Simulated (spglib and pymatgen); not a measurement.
Tb2VFeO6: monoclinic, a = 5.3607 Å, b = 5.6719 Å, c = 9.4039 Å, α = 90.00°, β = 124.70°, γ = 90.00°.

### Question
Give the spacings of the planes (2 3 -1) and (1 -1 3) and the angle between them.

### Answer
d(2 3 -1) = 1.515 Å, d(1 -1 3) = 1.732 Å, angle between normals 83.5°; both lie in the zone [8 -7 -5].

### Question
Compute d for (031) and (211) and their interplanar angle.

### Answer
d(031) = 1.837 Å, d(211) = 1.766 Å, angle between normals 62.3°; both lie in the zone [1 1 -3].

### Question
Compute d for (101) and (-1 3 -2) and their interplanar angle.

### Answer
d(101) = 3.137 Å, d(-1 3 -2) = 1.466 Å, angle between normals 128.4°; both lie in the zone [-3 1 3].

Structure: Materials Project mp-1217726, relaxed with DFT. By spglib and pymatgen, symprec 0.01 Å.
